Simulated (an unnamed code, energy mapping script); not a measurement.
# Spin model of FeCl from collinear orders

How strongly do the moments of FeCl couple under LDA? The plan is to run several orders and fit a Heisenberg model.

Method: LDA; plane waves, collinear spin, no spin–orbit coupling, in the unnamed code.

In doubt: warnings of the run leave room for a lower electronic state (steps 3, 5, 7), so energies may not be the lowest and differences between runs may mislead.

## (1) Starting point

It takes space group F-43m (No. 216, cubic). Conventional cell: a = 5.678 Å, b = 5.678 Å, c = 5.678 Å, α = 90.00°, β = 90.00°, γ = 90.00°. Nearest to Fe lie 4 Cl at 2.46 Å. Nearest to Cl lie 4 Fe at 2.46 Å. invented: CuI (F-43m) with Cl for I, Fe for Cu. Farther neighbours and most contacts between anions are not listed.

This cell was built for the study (invented: CuI (F-43m) with Cl for I, Fe for Cu), not taken from an experiment; the compound need not form in this structure.

The cell was relaxed beforehand in the unnamed code under PBE with U = 4.5 eV on Fe d, ortho-atomic projectors, from parallel moments.

No correction acts on the open shell here, which makes this the cheap baseline.

## (2) Parallel start in cell A (4 atoms)

Each cell gets its own parallel run on the same mesh, so that most of the mesh error cancels in the differences.

The input, input.yaml:

```yaml
crystal:
  lattice:
    - [0.0, -2.839141712, -2.839141712]
    - [0.0, 2.839141712, -2.839141712]
    - [5.678283424, 0.0, 0.0]
  atoms:
    - { symbol: Fe, position: [0.0, 0.5, 0.75], spin: 4.0 }
    - { symbol: Fe, position: [0.5, 0.0, 0.25], spin: 4.0 }
    - { symbol: Cl, position: [0.5, 0.5, 0.5] }
    - { symbol: Cl, position: [0.0, 0.0, 0.0] }
magnetization:
  spin_polarized: true
kpoints:
  mp_grid: { grid: [7, 7, 5] }
hamiltonian:
  xc: lda
scf:
  occupations: { method: fermi_dirac, width: 0.05 }
output:
  eigenvalues: true
```

Run with:

```
$ dft run input.yaml --threads 4 --pin off --max-ram 8192MiB --backend cpu --events-out ev --progress --plain --runs-dir out
```

Numbers of over 12 decimals in the logs are rounded to 6 here.

What it wrote:

```text
Engine: dft, aarch64-unknown-linux-gnu
Pseudopotentials: kind: paw
Pseudopotential: Fe, paw, valence charge 16, recommended cutoff 420 eV (normal), Fe.paw
Pseudopotential: Cl, paw, valence charge 7, recommended cutoff 420 eV (normal), Cl.paw
Functional definition: SPW92
  exchange = slater_x
  correlation = pw_c
Crystal: 4 atoms, lattice volume = 91.542 Å³
Basis set: ecut = 420 eV, 1827 PW (Γ)
Bands: 33, of which v1, the nominal top of the filled ones, is band 23 counted from 1 (22 counted from 0)
Symmetry: 16 space group operations
Space group: F-43m (ITA 216), of the structure as read, at distance tolerance 4.5e-5 Å
Magnetic group: BNS 216.74 (UNI 1576), of the structure as read, at distance tolerance 4.5e-5 Å
k-points: 30 of 245 (time reversal used)
Non-local potential: Fe, projectors of the file, l = 0: 3, l = 1: 2, l = 2: 3, l = 3: 1
Non-local potential: Cl, projectors of the file, l = 0: 2, l = 1: 2, l = 2: 2
PAW form: soft (Blöchl's): semilocal exchange-correlation on the pseudo side does not see the compensation charge
PAW frozen core: Fe, regenerated for the run's functional, and the local potential with it (the file was generated under x = pbe(κ = 0.804, μ = 0.219515), c = pbe(β = 0.066725))
PAW frozen core: Cl, regenerated for the run's functional, and the local potential with it (the file was generated under x = pbe(κ = 0.804, μ = 0.219515), c = pbe(β = 0.066725))
PAW one-centre angular grid: Fe, 590 points (default); XC on 64 Gauss nodes
PAW one-centre angular grid: Cl, 110 points (default); XC on 64 Gauss nodes
Initial density: superposition of atomic densities (chi_scale 0.1, normalization cell, long waves kept (reshape's long-wave potential 0.00 eV rms))
Starting moments: Σ|m| = 8 μB on 2 of 4 sites
Initial wavefunctions: pseudopotential atomic-orbital guess
Functional: x = slater, c = lda
SCF iter   1: F=—  HF=-10927.483826 eV  |F-HF|=—  |Δ(HF+E_count)|=         —  Δρ=1.32e-1 (↑4.75e-2 ↓1.32e-1)  dr2=3.04e1  dr2_m=1.84e0  M=6.008 μB ∫|m|=6.017 μB  β_m=0.30  ethr=3.10e-3  ⟨swp⟩=7.0  Hψ=8154  notcnv=0
Mixer restart at iter 1: flushing history
preconditioner: auto → Kerker (q_TF=auto, 2.433 Å⁻¹)  [metal: Δε(μ)=0.001 eV  Ē_g=8.463 eV  σ=0.050 eV  W_gap=0.01  n_scr=20 (ndim 8)  ℏωp=21.3 eV  f_vac=0.024  D(μ)=11.44/eV (n_scr^D=156)]
spin=Collinear: Kerker preconditioning applied to the charge; magnetization (m = ρ↑ − ρ↓) channel mixes plain (no charge-response kernel on spin).
SCF iter   2: F=—  HF=-10926.416690 eV  |F-HF|=—  |Δ(HF+E_count)|=    1.07e0  Δρ=5.91e-2 (↑2.11e-2 ↓5.91e-2)  dr2=5.76e0  dr2_m=8.33e-1  M=6.095 μB ∫|m|=6.154 μB  β_m=0.39  ethr=3.10e-3  ⟨swp⟩=3.0  Hψ=4680  notcnv=0  defer=145
SCF iter   3: F=—  HF=-10926.386400 eV  |F-HF|=—  |Δ(HF+E_count)|=   3.03e-2  Δρ=2.38e-2 (↑1.85e-2 ↓2.38e-2)  dr2=1.03e0  dr2_m=2.17e-1  M=6.131 μB ∫|m|=6.210 μB  β_m=0.56  ethr=3.10e-3  ⟨swp⟩=3.1  Hψ=3624  notcnv=0  defer=119
SCF iter   4: F=—  HF=-10926.126968 eV  |F-HF|=—  |Δ(HF+E_count)|=   2.59e-1  Δρ=7.96e-3 (↑7.96e-3 ↓7.26e-3)  dr2=1.14e-1  dr2_m=3.00e-4  M=6.143 μB ∫|m|=6.246 μB  β_m=0.78  ethr=2.25e-3  ⟨swp⟩=2.6  Hψ=3456  notcnv=0  defer=119
SCF iter   5: F=—  HF=-10926.163713 eV  |F-HF|=—  |Δ(HF+E_count)|=   3.67e-2  Δρ=2.26e-3 (↑1.08e-3 ↓2.26e-3)  dr2=6.21e-3  dr2_m=1.41e-3  M=6.154 μB ∫|m|=6.277 μB  β_m=0.88  ethr=2.47e-4  ⟨swp⟩=2.1  Hψ=3392  notcnv=0  defer=115
SCF iter   6: F=—  HF=-10926.164397 eV  |F-HF|=—  |Δ(HF+E_count)|=   6.84e-4  Δρ=7.40e-4 (↑7.40e-4 ↓5.93e-4)  dr2=2.39e-3  dr2_m=1.52e-5  M=6.154 μB ∫|m|=6.280 μB  β_m=0.94  ethr=1.35e-5  ⟨swp⟩=2.6  Hψ=3220  notcnv=0  defer=115
SCF iter   7: F=—  HF=-10926.164351 eV  |F-HF|=—  |Δ(HF+E_count)|=   4.57e-5  Δρ=3.50e-4 (↑2.76e-4 ↓3.50e-4)  dr2=2.99e-4  dr2_m=2.96e-6  M=6.155 μB ∫|m|=6.286 μB  β_m=0.97  ethr=5.20e-6  ⟨swp⟩=2.0  Hψ=2510  notcnv=0  defer=115
SCF iter   8: F=—  HF=-10926.164366 eV  |F-HF|=—  |Δ(HF+E_count)|=   1.51e-5  Δρ=5.01e-5 (↑5.01e-5 ↓4.78e-5)  dr2=1.68e-5  dr2_m=6.39e-8  M=6.155 μB ∫|m|=6.286 μB  β_m=0.98  ethr=6.51e-7  ⟨swp⟩=2.0  Hψ=2410  notcnv=0  defer=115
SCF iter   9: F=—  HF=-10926.164374 eV  |F-HF|=—  |Δ(HF+E_count)|=   7.25e-6  Δρ=3.37e-5 (↑2.34e-5 ↓3.37e-5)  dr2=3.22e-6  dr2_m=4.93e-8  M=6.154 μB ∫|m|=6.286 μB  β_m=0.99  ethr=3.65e-8  ⟨swp⟩=2.1  Hψ=2380  notcnv=0  defer=115
SCF iter  10: F=—  HF=-10926.164374 eV  |F-HF|=—  |Δ(HF+E_count)|=   2.63e-7  Δρ=1.14e-5 (↑5.67e-6 ↓1.14e-5)  dr2=2.87e-7  dr2_m=8.87e-9  M=6.155 μB ∫|m|=6.286 μB  β_m=1.00  ethr=7.00e-9  ⟨swp⟩=2.0  Hψ=2413  notcnv=0  defer=115
SCF iter  11: F=—  HF=-10926.164374 eV  |F-HF|=—  |Δ(HF+E_count)|=   5.70e-9  Δρ=4.69e-6 (↑2.72e-6 ↓4.69e-6)  dr2=4.44e-8  dr2_m=1.07e-9  M=6.155 μB ∫|m|=6.286 μB  β_m=1.00  ethr=6.24e-10  ⟨swp⟩=2.2  Hψ=2413  notcnv=0  defer=115
SCF iter  12: F=-10926.164374 eV  HF=-10926.164374 eV  |F-HF|=2.55e-11  |Δ(HF+E_count)|=   2.62e-9  Δρ=2.53e-7 (↑2.28e-7 ↓2.53e-7)  dr2=2.39e-10  dr2_m=2.22e-12  M=6.155 μB ∫|m|=6.286 μB  ethr=9.65e-11  ⟨swp⟩=7.3  Hψ=7165  notcnv=0
SCF 1 converged in 12 iterations: F = -10926.164374 eV  dr2 = 2.39e-10
  greatest PAW one-centre occupation: 1.006 electrons in one spin orbital (limit 2), on the Fe atom at site 1 (counted from 0), in its partial waves of l = 1
SCF converged after 12 iterations
Magnetization: 6.1545 μB (26.0773 up, 19.9227 down)
Absolute magnetization: 6.2857 μB (∫|ρ↑−ρ↓|, with the PAW one-centre terms)
Spin contamination: 0.0865 ħ² per cell (⟨S²⟩ above its minimum at these occupations)
Per-site moments (μB) at R_I (Å): [(2.876441, 1.014242), (2.876441, 1.014242), (0.071578, 1.014242), (0.071578, 1.014242)]
Free energy (F): -10926.164374 eV
Harris-Foulkes:  -10926.164374 eV  (|F-HF|=2.55e-11)
Internal energy: -10926.090964 eV  (E = F + TS)
E sigma→0 (E₀):  -10926.127669 eV
Entropy (-TS):   -0.073410 eV (-18.353 meV/atom)
Fermi energy:    7.069069 eV
--- Per-component energies (eV) ---
  E_band       = -819.914609
  E_kinetic    = 1009.974339
  E_local      = -7099.061846  (includes V_loc(G=0)·N_el)
  E_nonlocal   = 531.394224
  E_hartree    = 2942.078840
  E_xc         = -434.202238
  E_vxc        = -530.608875  (∫ρ·V_xc dr)
  E_paw        = -3875.743747  (= ΣΔE_a)
  E_vpaw       = -615.771848  (= ΣTr[D̂ρ^β])
  E_aug_tail   = 0.001731  (compensation charges beyond the density's cutoff)
  E_ewald      = -4001.716321
  E_core_change = 1.184055  (= ΣΔE_core)
  E_smearing   = -0.073410  (= −TS)
  E_closure    = -0.000000  (closes the sum)
  Σ components = -10926.164374   (vs F -10926.164374, Δ=0.00e0)
--- Band table (eV; the first three rows and the last of 60) ---
  k-point 0 ↑: bands = [... 19 lower, 4.7918, 4.8712, 4.8712, 4.8838, 5.8993, 5.9003, 5.9003, 5.9508, ... 6 higher]
  k-point 1 ↑: bands = [... 19 lower, 4.8632, 4.9507, 4.9614, 4.9614, 5.6531, 5.7915, 5.7915, 6.5473, ... 6 higher]
  k-point 2 ↑: bands = [... 19 lower, 4.8097, 5.2039, 5.2039, 5.2476, 5.4857, 5.5194, 5.5194, 7.5185, ... 6 higher]
  k-point 29 ↓: bands = [... 19 lower, 6.8219, 7.1548, 7.1879, 7.5855, 7.5950, 7.7694, 7.7928, 10.8933, ... 6 higher]
```

Wall time 5.7 s (4 threads of Arm Neoverse V2, shared host); peak memory 0.41 GiB; 21 s of CPU time.

The column dr2 measures how far the density is from self-consistency, as an energy; F and HF (Harris–Foulkes) agree once it is small.

Spin moment in the sphere by atom:

```csv
atom,spin moment in the sphere (μB)
Fe1,2.88
Fe2,2.88
Cl3,0.07
Cl4,0.07
```

The run ends ferromagnetic.

## (3) Order 2: compensated +−, cell A of 4 atoms

This order reverses 8 of the 12 neighbours at 4.01 Å, 0 of the 6 neighbours at 5.68 Å and 16 of the 24 neighbours at 6.95 Å, counted for an average magnetic atom.

Changes to input.yaml since step 2:

```diff
@@ -7,3 +7,3 @@
     - { symbol: Fe, position: [0.0, 0.5, 0.75], spin: 4.0 }
-    - { symbol: Fe, position: [0.5, 0.0, 0.25], spin: 4.0 }
+    - { symbol: Fe, position: [0.5, 0.0, 0.25], spin: -4.0 }
     - { symbol: Cl, position: [0.5, 0.5, 0.5] }
```

What it wrote:

```text
[...]
Crystal: 4 atoms, lattice volume = 91.542 Å³
Basis set: ecut = 420 eV, 1827 PW (Γ)
Bands: 33, of which v1, the nominal top of the filled ones, is band 23 counted from 1 (22 counted from 0)
Symmetry: 8 space group operations
[...]
k-points: 30 of 245 (time reversal used)
[...]
Starting moments: Σ|m| = 8 μB on 2 of 4 sites
Starting magnetic order: antiferromagnet; a translation exchanges its spin sublattices: spin-degenerate at every k-point
[...]
the translation (0.5, 0.5, 0.5) carries every atom to within crystal.symmetry.tolerance of an atom of its element with the starting moment reversed, but both spin channels are solved: the dense FFT box has an odd point count along it
SCF iter   1: F=—  HF=-10927.141207 eV  |F-HF|=—  |Δ(HF+E_count)|=         —  Δρ=1.07e-1 (↑1.07e-1 ↓1.07e-1)  dr2=3.22e1  dr2_m=2.69e0  M=-0.000 μB ∫|m|=5.546 μB  β_m=0.30  ethr=3.10e-3  ⟨swp⟩=5.9  Hψ=8106  notcnv=0  defer=1
[...]
SCF iter  15: F=-10925.805062 eV  HF=-10925.805062 eV  |F-HF|=2.53e-8  |Δ(HF+E_count)|=   2.67e-9  Δρ=3.20e-6 (↑3.20e-6 ↓2.97e-6)  dr2=2.79e-8  dr2_m=3.82e-9  M=-0.000 μB ∫|m|=5.877 μB  ethr=5.00e-11  ⟨swp⟩=7.3  Hψ=7255  notcnv=0
SCF 1 converged in 15 iterations: F = -10925.805062 eV  dr2 = 2.79e-8
[...]
WARN: an SCF from ferromagnetic starting moments (-4.00, -4.00, 0.00, 0.00 Bohr magnetons, atom by atom) was not made, by what the run has read of turns of its moments that order reads lower: the deck asks for what bars it, or types moments that do (magnetization.spin_polarized, in the input reference, names some of the keys), or the run goes by scf.lower_state_search: light, the default, which as a rule tries one only behind a close that has lost an order of both signs, or on which an open d or half-filled 4f shell of a PAW file has lost a moment that was set nearer to Hund's than to what is left; [rest of the remark cut]
SCF converged after 15 iterations
Magnetization: -0.0001 μB (23.0000 up, 23.0000 down)
Absolute magnetization: 5.8794 μB (∫|ρ↑−ρ↓|, with the PAW one-centre terms)
[...]
Per-site moments (μB) at R_I (Å): [(2.703564, 1.014242), (-2.703628, 1.014242), (-8.262481659137187e-7, 1.014242), (-8.262481657947248e-7, 1.014242)]
Free energy (F): -10925.805062 eV
[...]
Internal energy: -10925.733758 eV  (E = F + TS)
E sigma→0 (E₀):  -10925.769410 eV
Entropy (-TS):   -0.071304 eV (-17.826 meV/atom)
Fermi energy:    7.183537 eV
[...]
--- Band table (eV; the first three rows and the last of 60) ---
  k-point 0 ↑: bands = [... 19 lower, 5.4790, 5.4790, 6.1383, 6.9063, 7.0837, 7.5866, 8.1053, 8.1053, ... 6 higher]
  k-point 1 ↑: bands = [... 19 lower, 5.4952, 5.4952, 6.5591, 6.9575, 7.0796, 7.6595, 8.0665, 8.0665, ... 6 higher]
  k-point 2 ↑: bands = [... 19 lower, 5.5224, 5.5224, 6.9940, 7.0729, 7.5485, 7.8337, 8.0037, 8.0037, ... 6 higher]
  k-point 29 ↓: bands = [... 19 lower, 5.2470, 5.2767, 7.0416, 7.1166, 7.2138, 7.3689, 7.6192, 10.5200, ... 6 higher]
```

Wall time 6.7 s (4 threads); peak memory 0.43 GiB; 25 s of CPU time.

Spin moment in the sphere by atom:

```csv
atom,spin moment in the sphere (μB)
Fe1,2.70
Fe2,-2.70
Cl3,0.00
Cl4,0.00
```

The run ends antiferromagnetic, 179.13 meV a magnetic atom above the parallel order of its cell (energies taken at zero occupation width, not the printed F).

## (4) Run 3 (parallel; cell B, 4 atoms)

The parallel order again, as the reference for this cell.

This run holds the same structure in another cell (c 5.678 → 6.954 Å, α 90.0 → 73.2°, β 90.0 → 73.2°, γ 90.0 → 60.0°).

input.yaml, the sections that differ from step 3:

```yaml
crystal:
  lattice:
    - [0.0, -2.839141712, -2.839141712]
    - [-2.839141712, 0.0, -2.839141712]
    - [2.839141712, 2.839141712, -5.678283424]
  atoms:
    - { symbol: Fe, position: [0.125, 0.125, 0.625], spin: 4.0 }
    - { symbol: Fe, position: [0.625, 0.625, 0.125], spin: 4.0 }
    - { symbol: Cl, position: [0.5, 0.5, 0.5] }
    - { symbol: Cl, position: [0.0, 0.0, 0.0] }
kpoints:
  mp_grid: { grid: [8, 8, 8] }
# magnetization, hamiltonian, scf, output: as in step 3
```

What it wrote:

```text
[...]
Crystal: 4 atoms, lattice volume = 91.542 Å³
Basis set: ecut = 420 eV, 1779 PW (Γ)
Bands: 33, of which v1, the nominal top of the filled ones, is band 23 counted from 1 (22 counted from 0)
Symmetry: 12 space group operations
[...]
k-points: 65 of 512 (time reversal used)
[...]
Starting moments: Σ|m| = 8 μB on 2 of 4 sites
[...]
k-point 0 ↑: bands = [... 19 lower, 4.7259, 4.7259, 5.4080, 5.4080, 5.9092, 5.9118, 5.9118, 5.9561, ... 6 higher]
  k-point 1 ↑: bands = [... 19 lower, 4.7134, 4.7134, 5.4362, 5.4362, 5.7320, 5.8974, 5.8974, 6.2038, ... 6 higher]
  k-point 2 ↑: bands = [... 19 lower, 4.6858, 4.7457, 5.5092, 5.5092, 5.5456, 5.8550, 5.8550, 6.5817, ... 6 higher]
  k-point 64 ↓: bands = [... 19 lower, 6.9286, 7.0885, 7.1223, 7.6421, 7.6768, 7.7003, 7.8032, 10.1795, ... 6 higher]
[key lines of the parts left out:]
SCF converged after 12 iterations
Magnetization: 6.1254 μB (26.0627 up, 19.9373 down)
Free energy (F): -10926.167044 eV
Fermi energy:    7.072947 eV
```

Wall time 10 s (4 threads); peak memory 0.53 GiB; 40 s of CPU time.

The run ends ferromagnetic. For each magnetic atom its energy differs from the parallel run of the first cell by -1.96 meV, an error that one common reference would have brought in.

## (5) Order 4: compensated +−, cell B of 4 atoms

This order reverses 6 of the 12 neighbours at 4.01 Å, 6 of the 6 neighbours at 5.68 Å and 12 of the 24 neighbours at 6.95 Å, counted for an average magnetic atom.

Changes to input.yaml since step 4:

```diff
@@ -7,3 +7,3 @@
     - { symbol: Fe, position: [0.125, 0.125, 0.625], spin: 4.0 }
-    - { symbol: Fe, position: [0.625, 0.625, 0.125], spin: 4.0 }
+    - { symbol: Fe, position: [0.625, 0.625, 0.125], spin: -4.0 }
     - { symbol: Cl, position: [0.5, 0.5, 0.5] }
```

What it wrote:

```text
[...]
Crystal: 4 atoms, lattice volume = 91.542 Å³
Basis set: ecut = 420 eV, 1779 PW (Γ)
Bands: 33, of which v1, the nominal top of the filled ones, is band 23 counted from 1 (22 counted from 0)
Symmetry: 6 space group operations
[...]
k-points: 65 of 512 (time reversal used)
[...]
Starting moments: Σ|m| = 8 μB on 2 of 4 sites
[...]
k-point 0 ↑: bands = [... 19 lower, 5.7270, 5.7270, 6.1275, 7.0068, 7.0068, 7.8895, 8.1658, 8.1658, ... 6 higher]
  k-point 1 ↑: bands = [... 19 lower, 5.7226, 5.7226, 6.2624, 7.0142, 7.0142, 7.8753, 8.1641, 8.1641, ... 6 higher]
  k-point 2 ↑: bands = [... 19 lower, 5.7121, 5.7121, 6.6161, 7.0319, 7.0319, 7.8363, 8.1602, 8.1602, ... 6 higher]
  k-point 64 ↓: bands = [... 19 lower, 5.1582, 5.3066, 6.7920, 6.9657, 7.2500, 7.4995, 7.7710, 9.9015, ... 6 higher]
[key lines of the parts left out:]
SCF converged after 15 iterations
Magnetization: -0.0001 μB (22.9999 up, 23.0001 down)
Free energy (F): -10925.900034 eV
Fermi energy:    7.157258 eV
```

The job ended after 12 s (4 threads; peak memory 0.56 GiB).

The run ends antiferromagnetic, 135.24 meV a magnetic atom above the parallel order of its cell (energies taken at zero occupation width, not the printed F).

## (6) Parallel start in cell C (6 atoms)

The parallel order again, as the reference for this cell.

The input, input.yaml:

```yaml
crystal:
  lattice:
    - [0.0, -2.839141712, -2.839141712]
    - [-5.678283424, 0.0, 0.0]
    - [2.839141712, 5.678283424, -2.839141712]
  atoms:
    - { symbol: Fe, position: [0.166666667, 0.416666667, 0.333333333], spin: 4.0 }
    - { symbol: Fe, position: [0.833333333, 0.083333333, 0.666666667], spin: 4.0 }
    - { symbol: Fe, position: [0.5, 0.75, 0.0], spin: 4.0 }
    - { symbol: Cl, position: [0.666666667, 0.666666667, 0.333333333] }
    - { symbol: Cl, position: [0.333333333, 0.333333333, 0.666666667] }
    - { symbol: Cl, position: [0.0, 0.0, 0.0] }
magnetization:
  spin_polarized: true
kpoints:
  mp_grid: { grid: [7, 7, 7] }
hamiltonian:
  xc: lda
scf:
  occupations: { method: fermi_dirac, width: 0.05 }
output:
  eigenvalues: true
```

What it wrote:

```text
[...]
Crystal: 6 atoms, lattice volume = 137.313 Å³
Basis set: ecut = 420 eV, 2679 PW (Γ)
Bands: 49, of which v1, the nominal top of the filled ones, is band 35 counted from 1 (34 counted from 0)
Symmetry: 12 space group operations
[...]
k-points: 64 of 343 (time reversal used)
[...]
Starting moments: Σ|m| = 12 μB on 3 of 6 sites
[...]
k-point 0 ↑: bands = [... 31 lower, 4.7912, 5.0259, 5.0259, 5.2998, 5.2998, 5.9033, 5.9041, 5.9062, ... 10 higher]
  k-point 1 ↑: bands = [... 31 lower, 4.9172, 4.9608, 5.0631, 5.1596, 5.4475, 5.6949, 5.8516, 5.8950, ... 10 higher]
  k-point 2 ↑: bands = [... 31 lower, 4.8972, 5.0342, 5.0350, 5.0729, 5.4994, 5.5901, 5.6912, 5.8657, ... 10 higher]
  k-point 63 ↓: bands = [... 31 lower, 7.1221, 7.1489, 7.6431, 7.6431, 7.7941, 7.7941, 7.8419, 7.8421, ... 10 higher]
[key lines of the parts left out:]
SCF converged after 12 iterations
Magnetization: 9.2157 μB (39.1078 up, 29.8922 down)
Free energy (F): -16389.247134 eV
Fermi energy:    7.071435 eV
```

It took 28 s on 4 threads; peak memory 0.81 GiB.

The run ends ferromagnetic. For each magnetic atom its energy differs from the parallel run of the first cell by -0.37 meV, an error that one common reference would have brought in.

## (7) Uncompensated ++− start in cell C (6 atoms)

This order reverses 6.67 of the 12 neighbours at 4.01 Å, 2.67 of the 6 neighbours at 5.68 Å and 8 of the 24 neighbours at 6.95 Å, counted for an average magnetic atom.

Changes to input.yaml since step 6:

```diff
@@ -8,3 +8,3 @@
     - { symbol: Fe, position: [0.833333333, 0.083333333, 0.666666667], spin: 4.0 }
-    - { symbol: Fe, position: [0.5, 0.75, 0.0], spin: 4.0 }
+    - { symbol: Fe, position: [0.5, 0.75, 0.0], spin: -4.0 }
     - { symbol: Cl, position: [0.666666667, 0.666666667, 0.333333333] }
```

What it wrote:

```text
[...]
Crystal: 6 atoms, lattice volume = 137.313 Å³
Basis set: ecut = 420 eV, 2679 PW (Γ)
Bands: 49, of which v1, the nominal top of the filled ones, is band 35 counted from 1 (34 counted from 0)
Symmetry: 4 space group operations
[...]
k-points: 64 of 343 (time reversal used)
[...]
Starting moments: Σ|m| = 12 μB on 3 of 6 sites
[...]
k-point 0 ↑: bands = [... 31 lower, 5.4869, 5.5739, 5.7943, 6.0930, 6.9871, 7.1103, 7.6793, 7.8080, ... 10 higher]
  k-point 1 ↑: bands = [... 31 lower, 5.4869, 5.5049, 5.7829, 6.3162, 6.9802, 7.1169, 7.6380, 7.8037, ... 10 higher]
  k-point 2 ↑: bands = [... 31 lower, 5.3968, 5.4821, 5.7559, 6.8056, 6.9704, 7.1317, 7.5500, 7.8024, ... 10 higher]
  k-point 63 ↓: bands = [... 31 lower, 7.0328, 7.0708, 7.1628, 7.2188, 7.5503, 7.7104, 7.8368, 7.8392, ... 10 higher]
[key lines of the parts left out:]
SCF converged after 15 iterations
Magnetization: 2.9526 μB (35.9763 up, 33.0237 down)
Free energy (F): -16388.808106 eV
Fermi energy:    7.167339 eV
```

Wall time 33 s (4 threads); peak memory 0.84 GiB.

The run ends ferrimagnetic, 147.00 meV a magnetic atom above the parallel order of its cell (energies taken at zero occupation width, not the printed F).

[end of part 1 of 2]

[Logs and program files are shortened in this print: banners, set-up blocks, solver, clock and traceback lines can be left out without a mark of their own.]

[Logs are printed without paths, hosts, clocks, repeated set-up lines and the standing remarks that a program may print on its own settings, such as how far it seeks lower states.]

[Hosts, paths, dates, database ids (printed as entryN), source tags and the programs' standing remarks are cut or masked in the printed files.]

[Where a cell is said to come from a database of computed structures, the database is the Materials Project.]
